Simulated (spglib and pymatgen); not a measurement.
Lu$_{4}$NiB$_{13}$: a form to analyse

The cell below is in an arbitrary setting: basis, origin, orientation and order of atoms are not standard.

```yaml
crystal:
  lattice:
    - [-3.71165, -6.74231, -6.20575]
    - [9.28546, -1.14451, 4.08984]
    - [-5.93789, -4.08693, -0.40825]
  atoms:
    - { symbol: B, position: [0.92902, 0.18469, 0.55509] }
    - { symbol: B, position: [0.91584, 0.81659, 0.56827] }
    - { symbol: B, position: [0.91584, 0.68469, 0.22535] }
    - { symbol: B, position: [0.41584, 0.10557, 0.64623] }
    - { symbol: B, position: [0.92902, 0.31659, 0.47597] }
    - { symbol: B, position: [0.41584, 0.97367, 0.72535] }
    - { symbol: B, position: [0.42902, 0.81659, 0.05509] }
    - { symbol: B, position: [0.42243, 0.23597, 0.35066] }
    - { symbol: B, position: [0.67243, 0.64513, 0.60066] }
    - { symbol: B, position: [0.92902, 0.97367, 0.21217] }
    - { symbol: B, position: [0.92902, 0.10557, 0.13305] }
    - { symbol: B, position: [0.92243, 0.73597, 0.03234] }
    - { symbol: B, position: [0.42902, 0.60557, 0.97597] }
    - { symbol: B, position: [0.41584, 0.31659, 0.98915] }
    - { symbol: B, position: [0.42243, 0.73597, 0.53234] }
    - { symbol: B, position: [0.92243, 0.23597, 0.85066] }
    - { symbol: B, position: [0.42243, 0.55429, 0.16898] }
    - { symbol: B, position: [0.92243, 0.05429, 0.85066] }
    - { symbol: B, position: [0.91584, 0.47367, 0.14623] }
    - { symbol: B, position: [0.41584, 0.18469, 0.06827] }
    - { symbol: B, position: [0.17243, 0.14513, 0.10066] }
    - { symbol: B, position: [0.42902, 0.68469, 0.71217] }
    - { symbol: B, position: [0.42243, 0.05429, 0.35066] }
    - { symbol: B, position: [0.91584, 0.60557, 0.48915] }
    - { symbol: B, position: [0.42902, 0.47367, 0.63305] }
    - { symbol: B, position: [0.92243, 0.55429, 0.66898] }
    - { symbol: Lu, position: [0.67243, 0.46526, 0.10566] }
    - { symbol: Lu, position: [0.67243, 0.96026, 0.73592] }
    - { symbol: Lu, position: [0.17243, 0.83000, 0.60566] }
    - { symbol: Lu, position: [0.67243, 0.33000, 0.46540] }
    - { symbol: Lu, position: [0.17243, 0.96526, 0.23592] }
    - { symbol: Lu, position: [0.67243, 0.82500, 0.09566] }
    - { symbol: Lu, position: [0.17243, 0.46026, 0.59566] }
    - { symbol: Lu, position: [0.17243, 0.32500, 0.96540] }
    - { symbol: Ni, position: [0.17243, 0.64513, 0.10066] }
    - { symbol: Ni, position: [0.67243, 0.14513, 0.60066] }
```

Question: Find the space group, the conventional cell and the occupied Wyckoff positions.

Answer: Tetragonal, point group 4/mmm, Pearson symbol tP36; the primitive cell holds 36 atoms. Sites, in one of the equivalent choices of origin:

Space group P4/mnc (No. 128); a = b = 7.220 Å, c = 6.754 Å, α = β = γ = 90.00°

| atom | site | symmetry | x | y | z |
|---|---|---|---|---|---|
| Lu | 8h | m.. | 0.1849 | 0.3201 | 0.0000 |
| Ni | 2a | 4/m.. | 0.0000 | 0.0000 | 0.0000 |
| B | 2b | 4/m.. | 0.0000 | 0.0000 | 0.5000 |
| B | 8g | ..2 | 0.4092 | 0.0908 | 0.2500 |
| B | 16i | 1 | 0.1715 | 0.0396 | 0.2566 |

The structure is the DFT-relaxed one (GGA, GGA+U or r2SCAN) of Materials Project entry mp-1200891. Worked out with spglib and pymatgen to 0.01 Å.
